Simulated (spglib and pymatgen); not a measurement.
```cif
data_K6Sb6Sn2
_chemical_formula_sum 'K6 Sn2 Sb6'
_space_group_name_H-M_alt 'Cm'
_space_group_IT_number 8
_space_group_name_Hall 'C -2y'
_cell_length_a 17.87455
_cell_length_b 4.41721
_cell_length_c 7.04305
_cell_angle_alpha 90.000
_cell_angle_beta 95.743
_cell_angle_gamma 90.000
loop_
_atom_site_label
_atom_site_type_symbol
_atom_site_symmetry_multiplicity
_atom_site_Wyckoff_symbol
_atom_site_fract_x
_atom_site_fract_y
_atom_site_fract_z
_atom_site_occupancy
K1 K 2 a 0.00254 0.00000 0.00095 1
K2 K 2 a 0.20591 0.50000 0.25050 1
K3 K 2 a 0.28990 0.00000 0.74791 1
Sn1 Sn 2 a 0.08433 0.00000 0.49206 1
Sb1 Sb 2 a 0.37243 0.00000 0.25292 1
Sb2 Sb 2 a 0.12555 0.50000 0.75180 1
Sb3 Sb 2 a 0.41933 0.50000 0.50385 1
```

How many optical modes are there at Γ, of which symmetry, and which show in IR and Raman spectra?

Point group m, 7 atoms in the primitive cell, 21 modes. Γ = 14A' + 7A''. Acoustic: 2A' + A''. IR active: 12A' + 6A''. Raman active: 12A' + 6A''. Silent: none. (Labels as in phonopy's character tables, standard setting.)

Structure: Materials Project mp-1223733, relaxed with DFT. Worked out with spglib and pymatgen to 0.01 Å.
